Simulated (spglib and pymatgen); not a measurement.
## Na3LiP2O7: one structure

Space group C222₁ (No. 20); a = 5.5604 Å, b = 9.2426 Å, c = 12.4212 Å, α = β = γ = 90.00°

```csv
atom,site,symmetry,x,y,z
Na,4a,2..,0.6501,0.0000,0.0000
Na,8c,1,0.1251,0.1725,0.1188
Li,4b,.2.,0.0000,0.5373,0.2500
P,8c,1,0.3594,0.3310,0.3515
O,8c,1,0.1494,0.4358,0.3717
O,8c,1,0.0435,0.1745,0.5569
O,8c,1,0.2750,0.1809,0.3140
O,4b,.2.,0.0000,0.0930,0.7500
```

Task: Which reflections appear in the electron diffraction pattern down [010]?

Result: one of each Friedel pair, out to 0.60 1/Å (kinematic intensities, thin crystal, no double diffraction; above 0.5 % of the strongest):

```tsv
hkl	g (1/Å)	d (Å)	I (%)
002	0.161	6.211	14
004	0.322	3.105	100
200	0.360	2.780	0.5
201	0.369	2.713	36
2 0 -1	0.369	2.713	36
202	0.394	2.538	3.2
2 0 -2	0.394	2.538	3.2
203	0.433	2.308	37
2 0 -3	0.433	2.308	37
204	0.483	2.071	18
2 0 -4	0.483	2.071	18
006	0.483	2.070	17
205	0.540	1.852	2.5
2 0 -5	0.540	1.852	2.5
206	0.602	1.660	38
2 0 -6	0.602	1.660	38
```

Structure: Materials Project mp-1020164, relaxed with DFT. Worked out with spglib and pymatgen to 0.01 Å.
